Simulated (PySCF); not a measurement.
CH₅NSe, SMILES C[Se]N. Atoms are numbered in the order given.

```xyz
8

Se     0.4477     0.0522     0.0000
C     -0.7176    -1.5397     0.0000
H     -1.3495    -1.5661    -0.9091
H     -1.3495    -1.5661     0.9091
H     -0.0516    -2.4262     0.0000
N     -0.7739     1.4556     0.0000
H     -1.3738     1.4160     0.8342
H     -1.3738     1.4160    -0.8342
```
Charge 0, spin multiplicity 1.

The structure is a stationary point at PBE-D3(BJ)/def2-SVP. Other conformers were not sampled.

All values below come from PBE-D3(BJ)/def2-SVP in PySCF 2.14.0.

Frequencies are harmonic and unscaled.

```tsv
mode	ν (cm⁻¹)	IR (km/mol)	Raman (Å⁴/amu)	depolarisation	moving atoms (share of kinetic energy)
1	143	0.2	0.0	–	H 95 %
2	211	6.0	5.3	0.65	N 31 %, H 31 %, C 24 %, Se 13 %
3	359	38.4	2.0	0.75	H 93 %
4	538	108.5	4.6	0.74	N 50 %, H 19 %, C 17 %, Se 14 %
5	566	9.5	19.4	0.17	C 52 %, N 22 %, H 15 %, Se 11 %
6	768	35.9	10.5	0.63	H 73 %, N 20 %
7	859	7.7	4.9	0.75	H 85 %, C 14 %
8	864	25.7	2.7	0.71	H 74 %, C 17 %
9	1003	0.4	4.6	0.75	H 93 %
10	1228	3.6	2.5	0.42	H 85 %, C 15 %
11	1378	8.3	18.9	0.75	H 95 %
12	1393	9.7	15.8	0.75	H 95 %
13	1510	16.7	9.3	0.55	H 93 %
14	2969	16.5	169.3	0.00	H 98 %
15	3083	5.0	99.3	0.74	H 90 %, C 10 %
16	3086	6.5	78.0	0.75	H 90 %, C 10 %
17	3398	0.7	135.2	0.10	H 96 %
18	3503	8.7	69.1	0.75	H 91 %, N 9 %
```
